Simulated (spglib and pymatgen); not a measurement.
Space group Pm-3m (No. 221); a = b = c = 4.3457 Å, α = β = γ = 90.00°

| atom | site | symmetry | x | y | z |
|---|---|---|---|---|---|
| Rb | 1b | m-3m | 0.5000 | 0.5000 | 0.5000 |
| Pd | 1a | m-3m | 0.0000 | 0.0000 | 0.0000 |
| F | 3d | 4/mm.m | 0.0000 | 0.0000 | 0.5000 |

Question: What layers does a cut along (211) meet, and what is the surface unit cell?

Answer: Surface mesh 6.146 Å × 7.527 Å, angle 90.0°, area 46.26 Å². The stacking repeats (up to a lateral shift) every 1.774 Å. Layers (atoms within 0.1 Å grouped), per mesh:

```json
[
 {"layer": "1", "height (Å)": "0.00", "atoms": "Pd F Rb", "formal charge": "+2", "gap to next (Å)": "0.89"},
 {"layer": "2", "height (Å)": "0.89", "atoms": "F2", "formal charge": "-2", "gap to next (Å)": "0.89"}
]
```

With formal charges Rb +1, Pd +2, F -1: every repeat unit of whole layers carries a dipole, Tasker type III (polar); the ideal cut needs charge compensation.

Structure: Materials Project mp-9060, relaxed with DFT. Analysis: spglib and pymatgen, 0.01 Å.
